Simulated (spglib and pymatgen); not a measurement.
Sm(Al2Fe)4: a form to analyse

This cell was written in a non-standard basis with a shifted origin.

```cif
data_Al8Fe4Sm
_chemical_formula_sum 'Al8 Fe4 Sm1'
_space_group_name_H-M_alt 'P 1'
_space_group_IT_number 1
_cell_length_a 6.69482
_cell_length_b 8.76555
_cell_length_c 12.39636
_cell_angle_alpha 45.000
_cell_angle_beta 157.792
_cell_angle_gamma 130.893
loop_
_space_group_symop_operation_xyz
  'x, y, z'
loop_
_atom_site_label
_atom_site_type_symbol
_atom_site_fract_x
_atom_site_fract_y
_atom_site_fract_z
_atom_site_occupancy
Al1 Al 0.99208 0.98935 0.25893 1
Al2 Al 0.99208 0.87062 0.75893 1
Al3 Al 0.99208 0.30711 0.25893 1
Al4 Al 0.99208 0.87062 0.53654 1
Al5 Al 0.99208 0.98935 0.91781 1
Al6 Al 0.99208 0.42584 0.98132 1
Al7 Al 0.99208 0.30711 0.60005 1
Al8 Al 0.99208 0.42584 0.75893 1
Fe1 Fe 0.49208 0.64823 0.75893 1
Fe2 Fe 0.49208 0.14823 0.25893 1
Fe3 Fe 0.49208 0.64823 0.25893 1
Fe4 Fe 0.49208 0.14823 0.75893 1
Sm1 Sm 0.99208 0.64823 0.25893 1
```

Q: Find the space group, the conventional cell and the occupied Wyckoff positions.

A: Tetragonal, point group 4/mmm, Pearson symbol tI26; the primitive cell holds 13 atoms. Sites, in one of the equivalent choices of origin:

Space group I4/mmm (No. 139); a = b = 8.7655 Å, c = 5.0609 Å, α = β = γ = 90.00°

```
atom  site  symmetry       x       y       z
----  ----  --------  ------  ------  ------
Sm      2a     4/mmm  0.0000  0.0000  0.0000
Al      8i      m2m.  0.0000  0.3411  0.0000
Al      8j      m2m.  0.0000  0.2224  0.5000
Fe      8f     ..2/m  0.2500  0.2500  0.2500
```

The structure is the DFT-relaxed one (GGA, GGA+U or r2SCAN) of Materials Project entry mp-1104984. Worked out with spglib and pymatgen to 0.01 Å.
